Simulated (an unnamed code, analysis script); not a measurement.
# From E(q) to J by hand: a free-standing triangular Co monolayer, spacing 2.65 Å

Solve by hand for the leading couplings of a free-standing triangular Co monolayer, spacing 2.65 Å from a few spiral energies, and test them on the rest.

Method: PBE, PAW set soft_1, in the unnamed code.

## (1) The starting structure

The cell holds 1 atom: 1 Co. Its edges and angles: a = 2.650 Å, b = 2.650 Å, c = 14.000 Å, α = 90.0°, β = 90.0°, γ = 120.0°. An idealised lattice of chosen spacing, in vacuum. Vacuum lies along c.

## (2) One of the runs

File input.yaml:

```yaml
crystal:
  lattice:
    - [2.65, 0.0, 0.0]
    - [-1.325, 2.294967, 0.0]
    - [0.0, 0.0, 14.0]
  atoms:
    - { symbol: Co, position: [0.0, 0.0, 0.5], spin: 2.07, spin_axis: [1.0, 0.0, 0.0] }
kpoints:
  mp_grid: { grid: [24, 24, 1] }
hamiltonian:
  xc: pbe
  pseudopotentials: { kind: paw, paw: { folder: soft_1 } }
scf:
  occupations: { method: fermi_dirac, width: 0.1 }
  max_iter: 120
  convergence: { dr2_threshold: 1.0e-08 }
  lower_state_search: "off"
basis:
  ecutwfc: 420.0
magnetization:
  noncollinear: true
  spin_spiral: { q: [0.5, 0.0, 0.0] }
checkpoint:
  read: start
```

Run with:

```
dft run input.yaml --threads 1 --pin off --max-ram 2048MiB --backend cpu --events-out ev --progress --plain --runs-dir out
```

Numbers of over 12 decimals in the logs are rounded to 6 here.

What it wrote:

```text
Warning: checkpoint.read: spin treatment differs: saved collinear, current noncollinear; the saved charge density seeds this run and the saved magnetisation is carried along the axis that this deck's starting moments share; the saved density holds an absolute magnetisation of 2.2e0 μB; saved orbitals and DFT+U occupations are not carried; the saved PAW projector densities are carried along that axis
[...]
E_nonlocal   = 437.892126
  E_hartree    = 5259.583246
  E_xc         = -88.085575
  E_vxc        = -112.996589  (∫ρ·V_xc dr)
  E_paw        = -1574.035926  (= ΣΔE_a)
  E_vpaw       = -558.491066  (= ΣTr[D̂ρ^β])
  E_aug_tail   = -0.000026  (compensation charges beyond the density's cutoff)
  E_ewald      = 1707.629009
  E_smearing   = -0.140934  (= −TS)
  E_closure    = 0.000000  (closes the sum)
  Σ components = -5124.085747   (vs F -5124.085747, Δ=0.00e0)
[key lines of the parts left out:]
SCF converged after 23 iterations
Magnetization: |M| = 1.7742 μB,  M = (+1.7742, -0.0000, +0.0000) μB
Free energy (F): -5124.085747 eV
Fermi energy:    -1.646363 eV
```

Wall time 2.4 min (1 thread of Arm Neoverse V2, shared host); peak memory 0.9 GiB.

## (3) The energies

All runs are this input with another q; energies count from q = 0, for the one Co atom of the cell, with the moments at 90° to the axis. The moment in the atom's sphere stays within 9 % of 2.05 μB.

| q (reciprocal lattice) | E(q) − E(0) (meV) |
| --- | --- |
| (0.167, 0, 0) | 56.11 |
| (0.25, 0, 0) | 115.12 |
| (0.333, 0, 0) | 182.19 |
| (0.5, 0, 0) | 234.35 |
| (0.417, 0.167, 0) | 243.74 |
| (0.333, 0.333, 0) | ? |
| (0.25, 0.25, 0) | 225.36 |
| (0.167, 0.167, 0) | 150.91 |
| (0.083, 0.083, 0) | 43.32 |

Wanted: the energy at q = (0.333, 0.333, 0).

## (4) The model

With E = −Σ J_ij e_i·e_j over ordered pairs of unit vectors, a spiral of cone angle θ has e_i·e_j = cos²θ + sin²θ cos(2π q·n) for atoms a lattice vector n apart. So E(q) − E(0) = sin²θ Σ_shells J_s c_s(q), with c_s(q) = Σ_n [1 − cos(2π q·n)] over the vectors of shell s; here sin²θ = 1.

The nearest 2 shells of Co: 6 atoms at 2.65 Å and 6 atoms at 4.59 Å.

| q | c_1 | c_2 |
| --- | --- | --- |
| (0.167, 0, 0) | 2 | 5 |
| (0.25, 0, 0) | 4 | 8 |
| (0.333, 0, 0) | 6 | 9 |
| (0.5, 0, 0) | 8 | 8 |
| (0.417, 0.167, 0) | 8.464 | 4 |
| (0.333, 0.333, 0) | 9 | 0 |
| (0.25, 0.25, 0) | 8 | 4 |
| (0.167, 0.167, 0) | 5 | 8 |
| (0.083, 0.083, 0) | 1.536 | 4 |

## (5) Solving for the couplings

2 wavevectors fix 2 couplings:

- 8 J_1 + 8 J_2 = 234.35 meV, at q = (0.5, 0, 0)
- 8.464 J_1 + 4 J_2 = 243.74 meV, at q = (0.417, 0.167, 0)

The solution is J_1 = 28.4 meV and J_2 = 0.942 meV. The other points test it:

| q | from the model (meV) | computed (meV) |
| --- | --- | --- |
| (0.167, 0, 0) | 61.41 | 56.11 |
| (0.25, 0, 0) | 120.94 | 115.12 |
| (0.333, 0, 0) | 178.59 | 182.19 |
| (0.25, 0.25, 0) | 230.58 | 225.36 |
| (0.167, 0.167, 0) | 149.29 | 150.91 |
| (0.083, 0.083, 0) | 47.31 | 43.32 |

At the withheld point, 9 × (28.4) + 0 × (0.942) = 255 meV.

## (6) An ordering temperature

In mean field, classical unit spins order at k_BT = (2/3) J(q*), where J(q) = J(0) − Σ J_s c_s(q) and q* makes it largest. Here J(0) = 6 × (28.4) + 6 × (0.942) = 176 meV. No wavevector on a grid of twelfths raises it, so q* = 0. T = 2 × 175.8 / (3 × 0.08617) = 1360 K.

## (7) Summary of results

- predicted at the withheld point: 255 meV
- computed there: 178 meV
- J_1: 28.4 meV
- J_2: 0.942 meV
- mean-field temperature by hand: 1360 K

The model predicts 255 meV at the withheld point, and the run gave 178 meV, a miss of 32 % of the energy range, so the prediction fails. The points that fix the couplings were chosen among well-conditioned sets, weighing the miss at the visible test points against simple coefficients; there 2 shells miss by up to 5.8 meV, 2.4 % of the range. A least-squares fit of 5 shells to the points with a result, r.m.s. miss 7.6 meV, gives J_1 = 26.9 and J_2 = 5.81 meV and 1332 K. In a sheet or chain isotropic couplings give no order above 0 K, so this temperature is only a scale. No spin–orbit coupling is included. Energies are free energies at a smearing of 0.1 eV, and with partly filled levels differences shift, at times strongly, as the smearing goes to zero. The cell was taken as built, with atoms unrelaxed. In doubt: the program's search for lower states was switched off, so a lower magnetic state than those reached may exist.

[Logs and program files are shortened in this print: banners, set-up blocks, solver, clock and traceback lines can be left out without a mark of their own.]

[Logs are printed without paths, hosts, clocks, repeated set-up lines and the standing remarks that a program may print on its own settings, such as how far it seeks lower states.]

[Hosts, paths, dates, database ids (printed as entryN), source tags and the programs' standing remarks are cut or masked in the printed files.]
